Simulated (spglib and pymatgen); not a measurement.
NaGdTiO4 structure problem

An unreduced description of a crystal follows.

```cif
data_Gd2Na2O8Ti2
_chemical_formula_sum 'Gd2 Na2 O8 Ti2'
_space_group_name_H-M_alt 'P 1'
_space_group_IT_number 1
_cell_length_a 13.44343
_cell_length_b 3.74192
_cell_length_c 13.44343
_cell_angle_alpha 90.000
_cell_angle_beta 157.298
_cell_angle_gamma 73.839
loop_
_space_group_symop_operation_xyz
  'x, y, z'
loop_
_atom_site_label
_atom_site_type_symbol
_atom_site_fract_x
_atom_site_fract_y
_atom_site_fract_z
_atom_site_occupancy
Gd1 Gd 0.56147 0.81127 0.14421 1
Gd2 Gd 0.27297 0.59977 0.64421 1
Na1 Na 0.25042 0.12232 0.14421 1
Na2 Na 0.58402 0.28872 0.64421 1
O1 O 0.93894 0.43380 0.64421 1
O2 O 0.39550 0.97724 0.64421 1
O3 O 0.89550 0.97724 0.14421 1
O4 O 0.10080 0.77194 0.64421 1
O5 O 0.43894 0.43380 0.14421 1
O6 O 0.07080 0.30194 0.14421 1
O7 O 0.73364 0.63910 0.14421 1
O8 O 0.76364 0.10910 0.64421 1
Ti1 Ti 0.93370 0.43904 0.14421 1
Ti2 Ti 0.90074 0.97200 0.64421 1
```

Q: What is the symmetry of this crystal? Give space group, standard cell and sites.

A: Tetragonal, point group 4/mmm, Pearson symbol tP14; the primitive cell holds 14 atoms. Sites, in one of the equivalent choices of origin:

Space group P4/nmm, origin choice 1 (No. 129); a = b = 3.7419 Å, c = 12.9122 Å, α = β = γ = 90.00°

```
atom  site  symmetry       x       y       z
----  ----  --------  ------  ------  ------
Na      2c       4mm  0.0000  0.5000  0.4168
Gd      2c       4mm  0.0000  0.5000  0.1058
Ti      2c       4mm  0.5000  0.0000  0.2665
O       2c       4mm  0.5000  0.0000  0.0664
O       2c       4mm  0.5000  0.0000  0.4036
O       4f      2mm.  0.0000  0.0000  0.2283
```

Structure: Materials Project mp-15275, relaxed with DFT. Worked out with spglib and pymatgen to 0.01 Å.
